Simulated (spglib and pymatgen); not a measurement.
Simulated powder pattern, Cu Kα, λ = 1.54184 Å (kinematic, ideal powder, no thermal factors, no anomalous dispersion; the 14 strongest lines at most, above 1 %, up to 2θ = 90°):

| 2θ (°) | I/Imax (%) |
|---|---|
| 30.30 | 53 |
| 30.78 | 48 |
| 31.67 | 51 |
| 32.40 | 100 |
| 34.91 | 33 |
| 35.50 | 15 |
| 37.09 | 14 |
| 41.59 | 11 |
| 47.22 | 28 |
| 51.85 | 23 |
| 54.82 | 14 |
| 56.23 | 23 |
| 57.37 | 14 |
| 61.03 | 13 |

Q: Pick the candidate that matches the pattern.
(A) InRhO3, P2₁/c (No. 14), a = b = 7.7086 Å, c = 10.7916 Å, α = γ = 90.00°, β = 134.23°
(B) CePdRh2, P4/mmm (No. 123), a = b = 4.1607 Å, c = 4.0060 Å, α = β = γ = 90.00°
(C) CeRh2O5, Pnma (No. 62), a = 7.2032 Å, b = 9.8299 Å, c = 5.1397 Å, α = β = γ = 90.00°
(D) CeAsRh, P6₃/mmc (No. 194), a = b = 4.2761 Å, c = 7.6323 Å, α = β = 90.00°, γ = 120.00°

A: C, CeRh2O5, Pnma (No. 62), a = 7.2032 Å, b = 9.8299 Å, c = 5.1397 Å, α = β = γ = 90.00°

Other candidates: CePdRh2, DFT-relaxed, Materials Project mp-1226507; InRhO3, DFT-relaxed, Materials Project mp-1203220; CeAsRh, DFT-relaxed, Materials Project mp-1183832.

Coordinates from mp-1200659 of the Materials Project (computed, not measured). Worked out with spglib and pymatgen to 0.01 Å.
